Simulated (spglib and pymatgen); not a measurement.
Simulated powder pattern, Fe Kα, λ = 1.93735 Å (kinematic, ideal powder, no thermal factors, no anomalous dispersion; the 14 strongest lines at most, above 1 %, up to 2θ = 90°):

| 2θ (°) | I/Imax (%) |
|---|---|
| 17.16 | 100 |
| 18.82 | 21 |
| 30.60 | 77 |
| 31.60 | 12 |
| 31.95 | 30 |
| 38.68 | 22 |
| 39.89 | 14 |
| 43.35 | 39 |
| 51.61 | 15 |
| 52.29 | 14 |
| 54.80 | 11 |
| 55.47 | 12 |
| 57.32 | 23 |
| 59.69 | 15 |

Question: To which candidate does the pattern belong?
(A) KHg5Cl11, C2/m (No. 12), a = 11.7672 Å, b = 14.2467 Å, c = 6.5411 Å, α = γ = 90.00°, β = 118.02°
(B) KCdCl3, Pnma (No. 62), a = 8.8506 Å, b = 4.0137 Å, c = 14.6107 Å, α = β = γ = 90.00°
(C) K2HgCl4, Pbam (No. 55), a = 7.7631 Å, b = 11.8482 Å, c = 8.9006 Å, α = β = γ = 90.00°
(D) RbHg5Cl11, C2/m (No. 12), a = 11.7961 Å, b = 14.3082 Å, c = 6.6215 Å, α = γ = 90.00°, β = 118.51°

Answer: C, K2HgCl4, Pbam (No. 55), a = 7.7631 Å, b = 11.8482 Å, c = 8.9006 Å, α = β = γ = 90.00°

Other candidates: KHg5Cl11, DFT-relaxed, Materials Project mp-1211367; RbHg5Cl11, DFT-relaxed, Materials Project mp-1209214; KCdCl3, DFT-relaxed, Materials Project mp-23442.

Coordinates from mp-725973 of the Materials Project (computed, not measured). (spglib and pymatgen; tolerance 0.01 Å.)
